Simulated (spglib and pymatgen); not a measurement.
# NaSrHfSbO6 in F-43m

Space group F-43m (No. 216); a = b = c = 8.102 Å, α = β = γ = 90.00°

| atom | site | symmetry | x | y | z |
|---|---|---|---|---|---|
| Na | 4c | -43m | 0.2500 | 0.2500 | 0.2500 |
| Sr | 4d | -43m | 0.7500 | 0.7500 | 0.7500 |
| Hf | 4a | -43m | 0.0000 | 0.0000 | 0.0000 |
| Sb | 4b | -43m | 0.5000 | 0.5000 | 0.5000 |
| O | 24f | 2.mm | 0.0000 | 0.0000 | 0.2541 |

Question: Generate every atomic position in the conventional cell.

Answer: 40 atoms, in fractional coordinates:

| atom | x | y | z |
|---|---|---|---|
| Na | 0.2500 | 0.2500 | 0.2500 |
| Na | 0.2500 | 0.7500 | 0.7500 |
| Na | 0.7500 | 0.2500 | 0.7500 |
| Na | 0.7500 | 0.7500 | 0.2500 |
| Sr | 0.2500 | 0.2500 | 0.7500 |
| Sr | 0.2500 | 0.7500 | 0.2500 |
| Sr | 0.7500 | 0.2500 | 0.2500 |
| Sr | 0.7500 | 0.7500 | 0.7500 |
| Hf | 0.0000 | 0.0000 | 0.0000 |
| Hf | 0.0000 | 0.5000 | 0.5000 |
| Hf | 0.5000 | 0.0000 | 0.5000 |
| Hf | 0.5000 | 0.5000 | 0.0000 |
| Sb | 0.0000 | 0.0000 | 0.5000 |
| Sb | 0.0000 | 0.5000 | 0.0000 |
| Sb | 0.5000 | 0.0000 | 0.0000 |
| Sb | 0.5000 | 0.5000 | 0.5000 |
| O | 0.0000 | 0.0000 | 0.2541 |
| O | 0.0000 | 0.0000 | 0.7459 |
| O | 0.0000 | 0.2459 | 0.5000 |
| O | 0.0000 | 0.2541 | 0.0000 |
| O | 0.0000 | 0.5000 | 0.2459 |
| O | 0.0000 | 0.5000 | 0.7541 |
| O | 0.0000 | 0.7459 | 0.0000 |
| O | 0.0000 | 0.7541 | 0.5000 |
| O | 0.2459 | 0.0000 | 0.5000 |
| O | 0.2459 | 0.5000 | 0.0000 |
| O | 0.2541 | 0.0000 | 0.0000 |
| O | 0.2541 | 0.5000 | 0.5000 |
| O | 0.5000 | 0.0000 | 0.2459 |
| O | 0.5000 | 0.0000 | 0.7541 |
| O | 0.5000 | 0.2459 | 0.0000 |
| O | 0.5000 | 0.2541 | 0.5000 |
| O | 0.5000 | 0.5000 | 0.2541 |
| O | 0.5000 | 0.5000 | 0.7459 |
| O | 0.5000 | 0.7459 | 0.5000 |
| O | 0.5000 | 0.7541 | 0.0000 |
| O | 0.7459 | 0.0000 | 0.0000 |
| O | 0.7459 | 0.5000 | 0.5000 |
| O | 0.7541 | 0.0000 | 0.5000 |
| O | 0.7541 | 0.5000 | 0.0000 |

Coordinates from mp-1518616 of the Materials Project (computed, not measured). Analysis: spglib and pymatgen, 0.01 Å.
